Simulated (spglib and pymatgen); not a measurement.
```cif
data_Re8Zr4
_chemical_formula_sum 'Zr4 Re8'
_space_group_name_H-M_alt 'P63/mmc'
_space_group_IT_number 194
_space_group_name_Hall '-P 6c 2c'
_cell_length_a 5.28464
_cell_length_b 5.28464
_cell_length_c 8.65683
_cell_angle_alpha 90.000
_cell_angle_beta 90.000
_cell_angle_gamma 120.000
loop_
_atom_site_label
_atom_site_type_symbol
_atom_site_symmetry_multiplicity
_atom_site_Wyckoff_symbol
_atom_site_fract_x
_atom_site_fract_y
_atom_site_fract_z
_atom_site_occupancy
Zr1 Zr 4 f 0.33333 0.66667 0.06135 1
Re1 Re 6 h 0.34287 0.17144 0.25000 1
Re2 Re 2 a 0.00000 0.00000 0.00000 1
```

Task: Describe the stacking of atomic layers parallel to (001) and the surface mesh of an ideal cut.

Result: Surface mesh 5.285 Å × 5.285 Å, angle 120.0°, area 24.19 Å². The stacking repeats (up to a lateral shift) every 8.657 Å. Layers (atoms within 0.1 Å grouped), per mesh:

```
layer  height (Å)  atoms  gap to next (Å)
-----  ----------  -----  ---------------
1            0.00    Re3             1.63
2            1.63     Zr             0.53
3            2.16     Re             0.53
4            2.70     Zr             1.63
5            4.33    Re3             1.63
6            5.96     Zr             0.53
7            6.49     Re             0.53
8            7.02     Zr             1.63
```

The structure is the DFT-relaxed one (GGA, GGA+U or r2SCAN) of Materials Project entry mp-12109. Worked out with spglib and pymatgen to 0.01 Å.
